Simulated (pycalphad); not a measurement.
Source of the numbers: pycalphad with the COST 507 light-alloy database (1999); pressure 1 atm. These are 1990s assessments: newer ones move some temperatures and phases. Amounts are mole fractions of atoms.

**Question.** Give the equilibrium state of Mg-7.49Zn-1.51Cu (at.%) at 690 K.

**Answer.** hcp, fraction 0.760, with 2.0 Zn, <0.01 Cu at.%; liquid, fraction 0.202, with 21.3 Zn, 3.1 Cu at.%; LAVES_C15, fraction 0.038, with 43.6 Zn, 22.8 Cu at.%.

**Question.** Give the equilibrium state of Mg-7.49Zn-1.51Cu (at.%) at 530 K.

**Answer.** 
```
T = 530.00 K, P = 101325 Pa, N = 1 mol of atoms
G = -21542 J/mol, H = 4355 J/mol, S = 48.86 J/(mol K)  (SER reference)
chemical potentials (J/mol): Mg -19257, Zn -40921, Cu -63123
phase             fraction      x(Mg)      x(Zn)      x(Cu)
HCP_A3              0.8830     0.9863     0.0137   4.32e-07
LAVES_C36           0.1170     0.3341     0.5369     0.1291
```

Database names, with the compositions (at.%) that they take in these runs: LAVES_C15: Zn 44 Mg 34 Cu 23; LAVES_C36: Zn 51-54 Mg 33 Cu 13-16. HCP_A3 is hcp.
